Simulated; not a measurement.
# Dielectric response of BaTiO3 (001), TiO2 faces films, part 2 of 4

Wanted: ε of perovskite BaTiO3 (001), TiO2 faces by finite fields on slabs, and the band edges against the vacuum where run.

Plane-wave DFT, PBEsol, built-in PAW (the session's first sound run).

So far, gap on the k-mesh (eV): step 2 (relaxation, 13 atoms, units 2) 0.939.

### Step 3. Single point, 13 atoms, units 2, field 0.05 V/Å

A sawtooth potential applies the field, turning back in the middle of the vacuum. With the dipole correction the typed value is the field outside the slab. The induced dipole is small, so the SCF threshold is tight.

input.yaml

```yaml
crystal:
  lattice:
    - [4.0, 0.0, 0.0]
    - [0.0, 4.0, 0.0]
    - [0.0, 0.0, 26.0]
  atoms:
    - { symbol: Ti, position: [0.5, 0.5, 0.3527077631] }
    - { symbol: O, position: [0.0, 0.5, 0.3489000569] }
    - { symbol: O, position: [0.5, 0.0, 0.3489000569] }
    - { symbol: Ba, position: [0.0, 0.0, 0.4206822632] }
    - { symbol: O, position: [0.5, 0.5, 0.4238275626] }
    - { symbol: Ti, position: [0.5, 0.5, 0.4999999998] }
    - { symbol: O, position: [0.0, 0.5, 0.5000000006] }
    - { symbol: O, position: [0.5, 0.0, 0.5000000006] }
    - { symbol: Ba, position: [0.0, 0.0, 0.579317738] }
    - { symbol: O, position: [0.5, 0.5, 0.5761724368] }
    - { symbol: Ti, position: [0.5, 0.5, 0.6472922361] }
    - { symbol: O, position: [0.0, 0.5, 0.6510999427] }
    - { symbol: O, position: [0.5, 0.0, 0.6510999427] }
kpoints:
  mp_grid: { grid: [8, 8, 1] }
hamiltonian:
  xc: pbesol
scf:
  occupations: { method: fixed }
  convergence: { dr2_threshold: 1.0e-10 }
efield:
  axis: 3
  dipole_correction: true
  ramp_position: 0.97
  ramp_width: 0.06
  amplitude: 0.05
output:
  write_potential: true
  write_density: true
  volumetric_format: npy
```

On the command line:

```bash
$ dft run input.yaml --threads 4 --pin off --max-ram 12288MiB --backend cpu --events-out ev --progress --plain --runs-dir out
```

Numbers of over 12 decimals in the logs are rounded to 6 here.

The program printed:

```text
[...]
Crystal: 13 atoms, lattice volume = 416.000 Å³
Basis set: ecut = 420 eV, 8151 PW (Γ)
Bands: 65, of which v1, the nominal top of the filled ones, is band 52 counted from 1 (51 counted from 0)
Symmetry: 8 space group operations
k-points: 15 of 64
[...]
SCF iter   1: F=—  HF=-23670.536800 eV  |F-HF|=—  |Δ(HF+E_count)|=         —  Δρ=1.20e-1  dr2=7.19e1  ethr=3.10e-3  p=0.047 e·Å  D=2.05e-2 V/Å  ΔV_dip=-0.53 eV  dr2_dipole=4.17e-4  V_vac-E_F(+/−)=12.79/12.14 eV  ⟨swp⟩=6.4  Hψ=4015  notcnv=0  defer=141
[...]
SCF iter  18: F=-23652.210758 eV  HF=-23652.210758 eV  |F-HF|=2.91e-11  |Δ(HF+E_count)|=  4.00e-11  Δρ=1.09e-7  dr2=4.26e-11  ethr=1.00e-12  p=0.038 e·Å  D=1.65e-2 V/Å  ΔV_dip=-0.43 eV  dr2_dipole=1.73e-13  V_vac-E_F(+/−)=5.87/5.11 eV  ⟨swp⟩=15.9  Hψ=4883  notcnv=0
SCF 1 converged in 18 iterations: F = -23652.210758 eV  dr2 = 4.26e-11
[...]
SCF converged after 18 iterations
[...]
Free energy (F): -23652.210758 eV
[...]
Internal energy: -23652.210758 eV  (E = F + TS)
E sigma→0 (E₀):  -23652.210758 eV
Fermi energy:    0.634003 eV
Dipole field:    D = 0.016496 V/Å  (p = 0.037923 e·Å, saw-weighted, corrected)
Work function:   not extracted (applied field tilts the vacuum); planar V_es + V_field profile in the machine report
[...]
--- Band table (eV; the first three rows and the last of 15) ---
  k-point 0: bands = [... 48 lower, -0.0578, -0.0578, 0.0157, 0.0157, 1.5440, 1.6439, 1.6439, 2.0155, ... 9 higher]
  k-point 1: bands = [... 48 lower, -0.2867, -0.2773, -0.2130, -0.2125, 1.6481, 1.8585, 1.9201, 2.3396, ... 9 higher]
  k-point 2: bands = [... 48 lower, -0.7100, -0.6277, -0.5118, -0.4178, 1.6764, 2.4799, 2.5172, 2.6968, ... 9 higher]
  k-point 14: bands = [... 48 lower, -0.4529, -0.1307, 0.5744, 0.6340, 3.3339, 3.3339, 3.7988, 3.8642, ... 9 higher]
```

Wall time 23 s (4 threads of Arm Neoverse V1, shared host); peak memory 1.1 GiB; 91 s of CPU time.

The column dr2 measures how far the density is from self-consistency, as an energy; F and HF (Harris–Foulkes) agree once it is small.

Numbers from this step:

* gap on the k-mesh: 0.9100 eV
* dipole along the normal: 0.03792 e·Å

The dipole is 0.0379 e·Å, and the gap on the mesh 0.910 eV.

### Step 4. Single point, 13 atoms, units 2, field -0.05 V/Å

input.yaml, as its differences from that of step 3:

```diff
@@ -31,3 +31,3 @@
   ramp_width: 0.06
-  amplitude: 0.05
+  amplitude: -0.05
 output:
```

The program printed:

```text
[...]
Crystal: 13 atoms, lattice volume = 416.000 Å³
Basis set: ecut = 420 eV, 8151 PW (Γ)
Bands: 65, of which v1, the nominal top of the filled ones, is band 52 counted from 1 (51 counted from 0)
Symmetry: 8 space group operations
k-points: 15 of 64
[...]
k-point 0: bands = [... 48 lower, -0.0578, -0.0578, 0.0157, 0.0157, 1.5440, 1.6439, 1.6439, 2.0155, ... 9 higher]
  k-point 1: bands = [... 48 lower, -0.2867, -0.2773, -0.2130, -0.2125, 1.6481, 1.8585, 1.9201, 2.3396, ... 9 higher]
  k-point 2: bands = [... 48 lower, -0.7100, -0.6277, -0.5118, -0.4178, 1.6764, 2.4799, 2.5172, 2.6968, ... 9 higher]
  k-point 14: bands = [... 48 lower, -0.4529, -0.1307, 0.5744, 0.6340, 3.3339, 3.3339, 3.7988, 3.8642, ... 9 higher]
[key lines of the parts left out:]
SCF converged after 18 iterations
Free energy (F): -23652.210758 eV
Fermi energy:    0.634003 eV
Dipole field:    D = -0.016496 V/Å  (p = -0.037923 e·Å, saw-weighted, corrected)
```

Elapsed: 23 s, on 4 threads; peak memory 1.1 GiB.

The dipole is -0.0379 e·Å, and the gap on the mesh 0.910 eV.

### Step 5. Response with the atoms held, 13 atoms, units 2

This step: plane-wave DFT, PBEsol, built-in PAW; response to a field along the normal, atoms held.

The two fields give this film's response with the atoms held: the electronic part.

Numbers from this step:

* equivalent conductor thickness p/(ε₀AE): 8.578 Å
* distance between the outer atoms: 7.857 Å
* thickness: 10 Å

Local field over the applied field, running mean. From the potentials at -0.05 and 0.05 V/Å; running mean over 4.0 Å, taken twice. The local field over applied field by z:

z (Å), local field over applied field and a bar from the least value:
```
        5      0.962 ##############################
        6      0.879 ###########################
        7      0.744 ######################
        8      0.565 ###############
        9      0.387 #########
       10      0.258 ####
       11      0.184 #
       12      0.161 
       13      0.158 
       14      0.161 
       15      0.184 #
       16      0.258 ####
       17      0.387 #########
       18      0.565 ###############
       19      0.744 ######################
       20      0.879 ###########################
       21      0.962 ##############################
```

The induced electron density oscillates, so the rows of the table below give means over windows of 2.02 Å about each position, cut where the curve ends. Its maxima inside the range that stand out by 2 % of the span (Å: e/Å³ per V/Å): 8.2: 0.00378, 9.1: 7.9e-4, 10.4: 7.2e-4, 12.4: 0.00139, 14.3: 0.00120, 16.3: 9.4e-4, 17.0: -4.1e-4. Its minima: 9.0: 4.1e-4, 9.7: -9.4e-4, 11.7: -0.00120, 13.6: -0.00139, 15.6: -7.2e-4, 16.9: -7.9e-4, 17.8: -0.00378.

Electrons, planar mean, per unit field. Table of induced electron density by z; means over each step:

```csv
z (Å),induced electron density (e/Å³ per V/Å)
5.20,2.8e-5
7.22,0.00144
9.24,8.5e-4
11.26,-1.8e-4
13.28,8.1e-5
15.30,1.2e-4
17.32,-0.00172
19.34,-6.0e-4
21.36,-1.0e-5
```

By hand: between -0.05 and 0.05 V/Å the dipole changes by 0.07585 e·Å, a slope of 0.7585 e·Å²/V. A perfect conductor of thickness t has p = ε₀AEt, so t = 180.95 × 0.7585 / 16.000 = 8.58 Å (e/ε₀ = 180.95 V·Å, A in Å²).

The induced dipole is that of a conductor 8.58 Å thick.

### Step 6. Field on, atoms free, 13 atoms, field 0.03 V/Å

This step: plane-wave DFT, PBEsol, built-in PAW.

Now the atoms may follow the field. A weak field makes forces of meV/Å to tens of meV/Å, so the force tolerance is set well below the usual one.

input.yaml, as its differences from that of step 4:

```diff
@@ -31,3 +31,6 @@
   ramp_width: 0.06
-  amplitude: -0.05
+  amplitude: 0.03
+relax:
+  f_tol: 0.0006
+  max_steps: 70
 output:
```

The program printed:

```text
[...]
Crystal: 13 atoms, lattice volume = 416.000 Å³
Basis set: ecut = 420 eV, 8151 PW (Γ), exchange–correlation on 54×54×360 points (8 copies of the dense FFT grid, shifted against one another)
Bands: 65, of which v1, the nominal top of the filled ones, is band 52 counted from 1 (51 counted from 0)
Symmetry: 8 space group operations
k-points: 15 of 64
[...]
SCF iter   1: F=—  HF=-23670.533370 eV  |F-HF|=—  |Δ(HF+E_count)|=         —  Δρ=1.20e-1  dr2=7.20e1  ethr=3.10e-3  p=0.028 e·Å  D=1.23e-2 V/Å  ΔV_dip=-0.32 eV  dr2_dipole=1.47e-4  V_vac-E_F(+/−)=12.67/12.28 eV  ⟨swp⟩=6.3  Hψ=3891  notcnv=0  defer=139
[...]
SCF iter  17: F=-23652.209584 eV  HF=-23652.209584 eV  |F-HF|=7.64e-11  |Δ(HF+E_count)|=  1.02e-10  Δρ=1.39e-7  dr2=8.03e-11  ethr=1.00e-12  p=0.023 e·Å  D=9.90e-3 V/Å  ΔV_dip=-0.26 eV  dr2_dipole=2.62e-12  V_vac-E_F(+/−)=5.74/5.28 eV  ⟨swp⟩=6.5  Hψ=6224  notcnv=0
SCF 1 converged in 17 iterations: F = -23652.209584 eV  dr2 = 8.03e-11
[...]
relax step   1: F+E_penalty+E_count = -23652.20958401 eV  Δ(F+E_penalty+E_count) = +0.000e0 eV  max|allowed force component| = 3.397e-2 eV/Å  Δτ_max = 0.0000 Å  (17 SCF iters, accepted)
[...]
SCF iter  11: F=-23652.209435 eV  HF=-23652.209435 eV  |F-HF|=3.27e-11  |Δ(HF+E_count)|=  7.28e-11  Δρ=7.01e-8  dr2=1.34e-11  ethr=1.00e-12  p=0.030 e·Å  D=1.32e-2 V/Å  ΔV_dip=-0.34 eV  dr2_dipole=1.46e-12  V_vac-E_F(+/−)=5.69/5.32 eV  ⟨swp⟩=7.7  Hψ=5226  notcnv=0
SCF 2 converged in 11 iterations: F = -23652.209435 eV  dr2 = 1.34e-11
relax step   2: F+E_penalty+E_count = -23652.20943456 eV  Δ(F+E_penalty+E_count) = +1.495e-4 eV  max|allowed force component| = 4.462e-2 eV/Å  Δτ_max = 0.0047 Å  (11 SCF iters, rejected (line search))
SCF iter   1: F=—  HF=-23652.209463 eV  |F-HF|=—  |Δ(HF+E_count)|=         —  Δρ=1.09e-4  dr2=2.50e-4  ethr=4.41e-6  p=0.030 e·Å  D=1.32e-2 V/Å  ΔV_dip=-0.34 eV  dr2_dipole=1.05e-4  V_vac-E_F(+/−)=5.70/5.33 eV  ⟨swp⟩=2.8  Hψ=1635  notcnv=0  defer=164
[...]
SCF iter  10: F=-23652.209630 eV  HF=-23652.209630 eV  |F-HF|=7.28e-12  |Δ(HF+E_count)|=  1.13e-10  Δρ=1.01e-7  dr2=5.42e-11  ethr=1.00e-12  p=0.027 e·Å  D=1.16e-2 V/Å  ΔV_dip=-0.30 eV  dr2_dipole=1.14e-11  V_vac-E_F(+/−)=5.73/5.32 eV  ⟨swp⟩=7.3  Hψ=5310  notcnv=0
SCF 3 converged in 10 iterations: F = -23652.209630 eV  dr2 = 5.42e-11
relax step   3: F+E_penalty+E_count = -23652.20962990 eV  Δ(F+E_penalty+E_count) = -4.589e-5 eV  max|allowed force component| = 1.649e-2 eV/Å  Δτ_max = 0.0010 Å  (10 SCF iters, accepted)
[...]
relax step   4: F+E_penalty+E_count = -23652.20963882 eV  Δ(F+E_penalty+E_count) = -8.915e-6 eV  max|allowed force component| = 9.092e-3 eV/Å  Δτ_max = 0.0004 Å  (8 SCF iters, accepted)
[...]
relax step   5: F+E_penalty+E_count = -23652.20962079 eV  Δ(F+E_penalty+E_count) = +1.803e-5 eV  max|allowed force component| = 2.778e-2 eV/Å  Δτ_max = 0.0014 Å  (9 SCF iters, rejected (line search))
SCF iter   1: F=—  HF=-23652.209425 eV  |F-HF|=—  |Δ(HF+E_count)|=         —  Δρ=6.82e-5  dr2=8.06e-5  ethr=5.79e-7  p=0.029 e·Å  D=1.24e-2 V/Å  ΔV_dip=-0.32 eV  dr2_dipole=2.95e-5  V_vac-E_F(+/−)=5.72/5.33 eV  ⟨swp⟩=2.0  Hψ=1515  notcnv=0  defer=153
[...]
SCF iter   8: F=-23652.209645 eV  HF=-23652.209645 eV  |F-HF|=1.02e-10  |Δ(HF+E_count)|=  2.66e-10  Δρ=1.51e-7  dr2=8.30e-11  ethr=1.00e-12  p=0.027 e·Å  D=1.17e-2 V/Å  ΔV_dip=-0.30 eV  dr2_dipole=1.25e-12  V_vac-E_F(+/−)=5.74/5.32 eV  ⟨swp⟩=8.0  Hψ=5645  notcnv=0
SCF 6 converged in 8 iterations: F = -23652.209645 eV  dr2 = 8.30e-11
relax step   6: F+E_penalty+E_count = -23652.20964465 eV  Δ(F+E_penalty+E_count) = -5.833e-6 eV  max|allowed force component| = 6.272e-5 eV/Å  Δτ_max = 0.0005 Å  (8 SCF iters, accepted)
NSCF: frozen V_eff on 15 k-points
the band table was solved once a step of the walk had ended and its energy, with any forces and stress, was formed, with the checks that follow a solve (5863 applications of the Hamiltonian). They found nothing against the state; the energy, forces and stress were not computed again (output.eigenvalues in the input reference)
[...]
SCF converged after 8 iterations
[...]
Free energy (F): -23652.209645 eV
[...]
Internal energy: -23652.209645 eV  (E = F + TS)
E sigma→0 (E₀):  -23652.209645 eV
Fermi energy:    0.604778 eV
Dipole field:    D = 0.011654 V/Å  (p = 0.026792 e·Å, saw-weighted, corrected)
Work function:   not extracted (applied field tilts the vacuum); planar V_es + V_field profile in the machine report
[...]
--- Forces (eV/Å), atoms counted from 1 ---
  atom   1  Ti     0.00000000     0.00000000    -0.00004206
  atom   2  O     -0.00000000     0.00000000    -0.00001739
  atom   3  O      0.00000000     0.00000000    -0.00001739
  atom   4  Ba    -0.00000000     0.00000000     0.00002148
  atom   5  O      0.00000000     0.00000000     0.00001880
  atom   6  Ti     0.00000000     0.00000000     0.00006362
  atom   7  O     -0.00000000     0.00000000    -0.00000607
  atom   8  O     -0.00000000     0.00000000    -0.00000607
  atom   9  Ba    -0.00000000     0.00000000    -0.00000706
  atom  10  O     -0.00000000     0.00000000     0.00003568
  atom  11  Ti    -0.00000000     0.00000000    -0.00000178
  atom  12  O     -0.00000000     0.00000000    -0.00001504
  atom  13  O      0.00000000     0.00000000    -0.00001504
  max |Σ_I F_I| component: 1.17e-5 eV/Å
--- Band table (eV; the first three rows and the last of 15) ---
  k-point 0: bands = [... 48 lower, -0.0438, -0.0438, 0.0017, 0.0017, 1.5441, 1.6443, 1.6443, 2.0377, ... 9 higher]
  k-point 1: bands = [... 48 lower, -0.2730, -0.2602, -0.2297, -0.2267, 1.6485, 1.8587, 1.9206, 2.3665, ... 9 higher]
  k-point 2: bands = [... 48 lower, -0.6989, -0.6389, -0.5037, -0.4263, 1.6768, 2.4800, 2.5177, 2.6974, ... 9 higher]
  k-point 14: bands = [... 48 lower, -0.4537, -0.1307, 0.6036, 0.6048, 3.3343, 3.3343, 3.7989, 3.8669, ... 9 higher]
--- Relaxed structure (6 steps of the walk, 4 accepted, 0 SCFs on fresh bases) ---
  F+E_penalty+E_count = -23652.20964465 eV   max|allowed force component| = 6.272e-5 eV/Å
  atoms:
    - { symbol: Ti, position: [0.5, 0.5, 0.352733] }
    - { symbol: O, position: [0, 0.5, 0.348875] }
    - { symbol: O, position: [0.5, 0.0, 0.348875] }
    - { symbol: Ba, position: [0, 0.0, 0.420701] }
    - { symbol: O, position: [0.5, 0.5, 0.423823] }
    - { symbol: Ti, position: [0.5, 0.5, 0.500040] }
    - { symbol: O, position: [0, 0.5, 0.499994] }
    - { symbol: O, position: [0.5, 0.0, 0.499994] }
    - { symbol: Ba, position: [0, 0.0, 0.579336] }
    - { symbol: O, position: [0.5, 0.5, 0.576168] }
    - { symbol: Ti, position: [0.5, 0.5, 0.647315] }
    - { symbol: O, position: [0, 0.5, 0.651073] }
    - { symbol: O, position: [0.5, 0.0, 0.651073] }
```

Elapsed: 69 s, on 4 threads; peak memory 1 GiB; 4.6 min of CPU time.

No atom moved by 0.005 Å in the relaxation.

Numbers from this step:

```
gap on the k-mesh       : 0.9393 eV
dipole along the normal : 0.02679 e·Å
```

The relaxation took 6 steps and lowered the energy by 6.1e-5 eV; the largest force on the free atoms ends at 6.3e-5 eV/Å.

The dipole is 0.0268 e·Å, and the gap on the mesh 0.939 eV.

### Step 7. Relaxing in the field, 13 atoms, field -0.03 V/Å

The opposite sign, again from the field-free geometry; the difference of the two cancels what relaxes without a field.

input.yaml, as its differences from that of step 6:

```diff
@@ -31,3 +31,3 @@
   ramp_width: 0.06
-  amplitude: 0.03
+  amplitude: -0.03
 relax:
```

The program printed:

```text
[...]
Crystal: 13 atoms, lattice volume = 416.000 Å³
Basis set: ecut = 420 eV, 8151 PW (Γ), exchange–correlation on 54×54×360 points (8 copies of the dense FFT grid, shifted against one another)
Bands: 65, of which v1, the nominal top of the filled ones, is band 52 counted from 1 (51 counted from 0)
Symmetry: 8 space group operations
k-points: 15 of 64
[...]
- { symbol: Ba, position: [0, 0.0, 0.420664] }
    - { symbol: O, position: [0.5, 0.5, 0.423832] }
    - { symbol: Ti, position: [0.5, 0.5, 0.499960] }
    - { symbol: O, position: [0, 0.5, 0.500006] }
    - { symbol: O, position: [0.5, 0.0, 0.500006] }
    - { symbol: Ba, position: [0, 0.0, 0.579299] }
    - { symbol: O, position: [0.5, 0.5, 0.576177] }
    - { symbol: Ti, position: [0.5, 0.5, 0.647267] }
    - { symbol: O, position: [0, 0.5, 0.651125] }
    - { symbol: O, position: [0.5, 0.0, 0.651125] }
[key lines of the parts left out:]
SCF converged after 8 iterations
Free energy (F): -23652.209645 eV
Fermi energy:    0.604778 eV
Dipole field:    D = -0.011654 V/Å  (p = -0.026792 e·Å, saw-weighted, corrected)
```

It took 70 s on 4 threads; peak memory 1 GiB; 4.6 min of CPU time.

Hardly anything moved in the relaxation; the energy changed by under 0.2 meV an atom.

The relaxation took 6 steps and lowered the energy by 6.1e-5 eV; the largest force on the free atoms ends at 6.3e-5 eV/Å.

The dipole is -0.0268 e·Å, and the gap on the mesh 0.939 eV.

### Step 8. Response with the atoms relaxed, 13 atoms, units 2

This step: plane-wave DFT, PBEsol, built-in PAW; response to a field along the normal, atoms relaxed.

The two relaxed runs give the static response.

Numbers from this step:

```yaml
equivalent_conductor_thickness_p_eps_0ae: 10.10 Å
```

Local field over the applied field, running mean. From the potentials at -0.03 and 0.03 V/Å; running mean over 4.0 Å, taken twice. The local field over applied field by z:

z (Å), local field over applied field and a bar from the least value:
```
        5      0.952 ##############################
        6      0.860 ###########################
        7      0.701 ######################
        8      0.485 ###############
        9      0.292 ##########
       10      0.121 ####
       11      0.037 ##
       12      0.015 #
       13     -0.014 
       14      0.015 #
       15      0.037 ##
       16      0.121 ####
       17      0.292 ##########
       18      0.485 ###############
       19      0.701 ######################
       20      0.860 ###########################
       21      0.952 ##############################
```

The induced dipole is that of a conductor 10.10 Å thick.

(Part 2 of 4 ends here.)

[Logs are printed without paths, hosts, clocks, repeated set-up lines and the standing remarks that a program may print on its own settings, such as how far it seeks lower states.]

[Hosts, paths, dates, database ids (printed as entryN), source tags and the programs' standing remarks are cut or masked in the printed files.]

[Maps of the electrostatic potential energy from the program leave out the sawtooth potential of an applied field or a dipole correction, so their vacuum need not be flat; planar profiles and work functions include it.]
